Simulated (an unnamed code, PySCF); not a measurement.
Gas-phase reaction (SMILES): COB(N)N + O (H2O) -> NB(N)O + CO (CH4O); water cleaves one B-O bond, a model of a ligand-exchange step.

Each molecule is optimised on its own at B3LYP-D3(BJ)/def2-TZVP (unnamed code), one conformer each, not searched for the lowest. Valence correlation only, unless marked. No spin-orbit coupling. Non-relativistic. CBS marks a two-point X^-3 extrapolation of the correlation energy; Hartree-Fock from the larger set. Thermal terms are rigid-rotor harmonic-oscillator values from B3LYP-D3(BJ) frequencies (unnamed code or PySCF) at 298.15 K and 1 atm. 1 Eh = 627.5095 kcal/mol.

```tsv
species	E, CCSD(T)/CBS(cc-pVTZ,cc-pVQZ) (unnamed code) (Eh)	E, wB97X-V/def2-TZVPD (unnamed code) (Eh)	H - E (Eh)
COB(N)N	-251.75138	-252.04994	0.10798
O (H2O)	-76.37426	-76.43464	0.02495
NB(N)O	-212.51342	-212.75043	0.07821
CO (CH4O)	-115.60979	-115.73216	0.05533
```

Work out ΔE and ΔH at 298.15 K at the first level, then ΔH at the second.


1. ΔE = [(-212.51342) + (-115.60979)] - [(-251.75138) + (-76.37426)] = 0.00243 Eh = 1.5 kcal/mol at CCSD(T)/CBS(cc-pVTZ,cc-pVQZ).
2. The terms H - E add up to 0.00061 Eh, so ΔH = (0.00243 + (0.00061))×627.5095 = 1.9 kcal/mol.
3. At wB97X-V/def2-TZVPD the same steps give ΔE = 1.2 and ΔH = 1.6 kcal/mol, a shift of -0.3 from the first level.
4. These values are not checked against measurement here, since the tables used lack a sound gas-phase enthalpy of formation for at least one species.
